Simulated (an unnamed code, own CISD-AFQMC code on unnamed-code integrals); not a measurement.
OSi, SMILES `[O+]#[Si-]` (lower singlet) (charge 0, multiplicity 1). This singlet lies 3.87 eV below the relaxed triplet at the level frozen-core full CI/6-31g // B3LYP-D3(BJ)/def2-TZVP (unnamed code).

Cartesian coordinates (Å):
```xyz
2

O      0.7566     0.0000     0.0000
Si    -0.7566     0.0000     0.0000
```
Charge 0, multiplicity 1.

Frozen-core correlation energies in cc-pVDZ at a geometry from B3LYP-D3(BJ)/def2-TZVP, on an HF energy of -363.78986 Ha (<S^2> = 0.00). Wave-function levels are from the unnamed code, the walk from an own CISD-AFQMC code on the unnamed code integrals (time step 0.005/Ha, trial state from CCSD amplitudes, largest double 0.07).

| level | correlation energy (mHa) |
|---|---|
| MP2 | -273.3 |
| CCSD | -279.0 |
| CCSD(T) | -290.6 |
| CCSDTQ | -292.6 |

### Question
What correlation energy does phaseless AFQMC give, and where does it lie among these levels?

### Answer
-291.9 ± 0.4 mHa (one standard error). AFQMC minus each level: MP2 -18.6 mHa, CCSD -13.0 mHa, CCSD(T) -1.3 mHa, CCSDTQ +0.7 mHa.
